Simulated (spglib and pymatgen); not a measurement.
```cif
data_Au2Pb2Pr2
_chemical_formula_sum 'Pr2 Pb2 Au2'
_space_group_name_H-M_alt 'P63/mmc'
_space_group_IT_number 194
_space_group_name_Hall '-P 6c 2c'
_cell_length_a 4.90745
_cell_length_b 4.90745
_cell_length_c 7.79382
_cell_angle_alpha 90.000
_cell_angle_beta 90.000
_cell_angle_gamma 120.000
loop_
_atom_site_label
_atom_site_type_symbol
_atom_site_symmetry_multiplicity
_atom_site_Wyckoff_symbol
_atom_site_fract_x
_atom_site_fract_y
_atom_site_fract_z
_atom_site_occupancy
Pr1 Pr 2 a 0.00000 0.00000 0.00000 1
Pb1 Pb 2 d 0.66667 0.33333 0.25000 1
Au1 Au 2 c 0.33333 0.66667 0.25000 1
```

Which lines does a powder of this crystal give with Cu Kα radiation (λ = 1.54184 Å)?

Simulated powder pattern, Cu Kα, λ = 1.54184 Å (kinematic, ideal powder, no thermal factors, no anomalous dispersion; the 30 strongest lines at most, above 1 %, up to 2θ = 90°):

| 2θ (°) | d (Å) | I/Imax (%) | hkl |
|---|---|---|---|
| 20.90 | 4.250 | 3.9 | (1 0 -1 0) |
| 22.82 | 3.897 | 21 | (0002) |
| 31.14 | 2.872 | 100 | (1 0 -1 2) |
| 36.62 | 2.454 | 82 | (1 1 -2 0) |
| 43.59 | 2.076 | 24 | (1 1 -2 2) |
| 46.61 | 1.948 | 14 | (0004) |
| 48.81 | 1.866 | 29 | (2 0 -2 2) |
| 60.69 | 1.526 | 39 | (1 1 -2 4) |
| 62.54 | 1.485 | 28 | (2 1 -3 2) |
| 65.94 | 1.417 | 15 | (3 0 -3 0) |
| 70.76 | 1.331 | 6.1 | (3 0 -3 2) |
| 76.72 | 1.242 | 7.8 | (1 0 -1 6) |
| 77.86 | 1.227 | 9.6 | (2 2 -4 0) |
| 82.41 | 1.170 | 4.2 | (2 2 -4 2) |
| 84.37 | 1.148 | 4.0 | (1 1 -2 6) |
| 84.57 | 1.146 | 16 | (3 0 -3 4) |
| 86.20 | 1.128 | 12 | (3 1 -4 2) |
| 88.15 | 1.108 | 5.7 | (2 0 -2 6) |

The structure is the DFT-relaxed one (GGA, GGA+U or r2SCAN) of Materials Project entry mp-1018896. (spglib and pymatgen; tolerance 0.01 Å.)
